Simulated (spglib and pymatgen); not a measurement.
**Sr3Sn4Bi: a form to analyse**

Space group I4/mcm (No. 140); a = b = 8.9990 Å, c = 12.8665 Å, α = β = γ = 90.00°

```
atom  site  symmetry       x       y       z
----  ----  --------  ------  ------  ------
Sr      4a       422  0.0000  0.0000  0.2500
Sr      8h      m.2m  0.1631  0.3369  0.0000
Sn     16l       ..m  0.3560  0.1440  0.1927
Bi      4c     4/m..  0.0000  0.0000  0.0000
```

Q: Which lines does a powder of this crystal give with Cu Kα radiation (λ = 1.54184 Å)?

A: Simulated powder pattern, Cu Kα, λ = 1.54184 Å (kinematic, ideal powder, no thermal factors, no anomalous dispersion; the 30 strongest lines at most, above 1 %, up to 2θ = 90°):

```tsv
2θ (°)	d (Å)	I/Imax (%)	hkl
19.62	4.524	30	(112)
24.14	3.687	6.1	(202)
27.73	3.217	22	(004)
28.04	3.182	19	(220)
30.46	2.935	100	(213)
31.16	2.871	11	(114)
31.44	2.846	95	(310)
34.27	2.617	7.0	(204)
39.85	2.262	13	(224)
41.66	2.168	9.9	(215)
41.88	2.157	6.5	(323)
42.14	2.144	7.8	(006)
42.41	2.131	35	(314)
42.57	2.124	11	(402)
45.05	2.012	16	(420)
46.70	1.945	11	(413)
51.80	1.765	5.5	(510)
53.51	1.713	13	(316)
53.73	1.706	12	(424)
54.92	1.672	11	(217)
57.97	1.591	10	(440)
59.26	1.559	6.6	(118)
59.35	1.557	21	(523)
61.86	1.500	9.7	(600)
67.29	1.391	6.4	(534)
69.10	1.359	6.0	(604)
72.20	1.308	7.3	(408)
81.45	1.182	10	(730)
82.23	1.172	5.9	(3 1 10)
88.06	1.109	5.5	(734)
```

The structure is the DFT-relaxed one (GGA, GGA+U or r2SCAN) of Materials Project entry mp-1208727. (spglib and pymatgen; tolerance 0.01 Å.)
